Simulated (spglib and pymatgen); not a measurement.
# HfTlF5: a form to analyse

```cif
data_F20Hf4Tl4
_chemical_formula_sum 'Hf4 Tl4 F20'
_space_group_name_H-M_alt 'P21/c'
_space_group_IT_number 14
_space_group_name_Hall '-P 2ybc'
_cell_length_a 7.44745
_cell_length_b 7.84694
_cell_length_c 7.84485
_cell_angle_alpha 90.000
_cell_angle_beta 116.907
_cell_angle_gamma 90.000
loop_
_atom_site_label
_atom_site_type_symbol
_atom_site_symmetry_multiplicity
_atom_site_Wyckoff_symbol
_atom_site_fract_x
_atom_site_fract_y
_atom_site_fract_z
_atom_site_occupancy
Hf1 Hf 4 e 0.00780 0.16293 0.33873 1
Tl1 Tl 4 e 0.56991 0.47082 0.29568 1
F1 F 4 e 0.71804 0.21075 0.15909 1
F2 F 4 e 0.00522 0.43503 0.29171 1
F3 F 4 e 0.01255 0.20979 0.06761 1
F4 F 4 e 0.17498 0.50558 0.07258 1
F5 F 4 e 0.29820 0.20733 0.41315 1
```

Q: Compute the powder pattern for Cu Kα radiation (λ = 1.54184 Å).

A: Simulated powder pattern, Cu Kα, λ = 1.54184 Å (kinematic, ideal powder, no thermal factors, no anomalous dispersion; the 30 strongest lines at most, above 1 %, up to 2θ = 90°):

```json
[
 {"2θ (°)": "25.00", "d (Å)": "3.562", "I/Imax (%)": "60", "hkl": "(111)"},
 {"2θ (°)": "25.46", "d (Å)": "3.499", "I/Imax (%)": "34", "hkl": "(-1 1 2)"},
 {"2θ (°)": "25.47", "d (Å)": "3.498", "I/Imax (%)": "55", "hkl": "(002)"},
 {"2θ (°)": "26.38", "d (Å)": "3.378", "I/Imax (%)": "100", "hkl": "(120)"},
 {"2θ (°)": "26.50", "d (Å)": "3.363", "I/Imax (%)": "33", "hkl": "(-2 1 1)"},
 {"2θ (°)": "26.53", "d (Å)": "3.360", "I/Imax (%)": "76", "hkl": "(-1 2 1)"},
 {"2θ (°)": "26.85", "d (Å)": "3.321", "I/Imax (%)": "76", "hkl": "(200)"},
 {"2θ (°)": "27.42", "d (Å)": "3.253", "I/Imax (%)": "57", "hkl": "(-2 0 2)"},
 {"2θ (°)": "27.93", "d (Å)": "3.195", "I/Imax (%)": "33", "hkl": "(012)"},
 {"2θ (°)": "29.73", "d (Å)": "3.005", "I/Imax (%)": "14", "hkl": "(-2 1 2)"},
 {"2θ (°)": "31.96", "d (Å)": "2.800", "I/Imax (%)": "28", "hkl": "(121)"},
 {"2θ (°)": "32.33", "d (Å)": "2.769", "I/Imax (%)": "68", "hkl": "(-1 2 2)"},
 {"2θ (°)": "34.35", "d (Å)": "2.611", "I/Imax (%)": "16", "hkl": "(022)"},
 {"2θ (°)": "35.86", "d (Å)": "2.504", "I/Imax (%)": "24", "hkl": "(-2 2 2)"},
 {"2θ (°)": "36.43", "d (Å)": "2.467", "I/Imax (%)": "17", "hkl": "(-1 1 3)"},
 {"2θ (°)": "36.65", "d (Å)": "2.452", "I/Imax (%)": "18", "hkl": "(211)"},
 {"2θ (°)": "38.43", "d (Å)": "2.342", "I/Imax (%)": "17", "hkl": "(-3 1 1)"},
 {"2θ (°)": "43.50", "d (Å)": "2.081", "I/Imax (%)": "14", "hkl": "(-3 2 1)"},
 {"2θ (°)": "48.18", "d (Å)": "1.889", "I/Imax (%)": "32", "hkl": "(041)"},
 {"2θ (°)": "48.27", "d (Å)": "1.886", "I/Imax (%)": "29", "hkl": "(113)"},
 {"2θ (°)": "48.38", "d (Å)": "1.881", "I/Imax (%)": "18", "hkl": "(140)"},
 {"2θ (°)": "49.62", "d (Å)": "1.837", "I/Imax (%)": "24", "hkl": "(231)"},
 {"2θ (°)": "49.88", "d (Å)": "1.828", "I/Imax (%)": "19", "hkl": "(311)"},
 {"2θ (°)": "51.03", "d (Å)": "1.790", "I/Imax (%)": "15", "hkl": "(-3 3 1)"},
 {"2θ (°)": "52.29", "d (Å)": "1.749", "I/Imax (%)": "15", "hkl": "(-2 2 4)"},
 {"2θ (°)": "52.50", "d (Å)": "1.743", "I/Imax (%)": "19", "hkl": "(-4 1 3)"},
 {"2θ (°)": "52.58", "d (Å)": "1.741", "I/Imax (%)": "27", "hkl": "(033)"},
 {"2θ (°)": "52.75", "d (Å)": "1.735", "I/Imax (%)": "16", "hkl": "(-2 4 1)"},
 {"2θ (°)": "55.00", "d (Å)": "1.669", "I/Imax (%)": "15", "hkl": "(-3 3 3)"},
 {"2θ (°)": "68.84", "d (Å)": "1.364", "I/Imax (%)": "16", "hkl": "(233)"}
]
```

Coordinates from mp-1212176 of the Materials Project (computed, not measured). By spglib and pymatgen, symprec 0.01 Å.
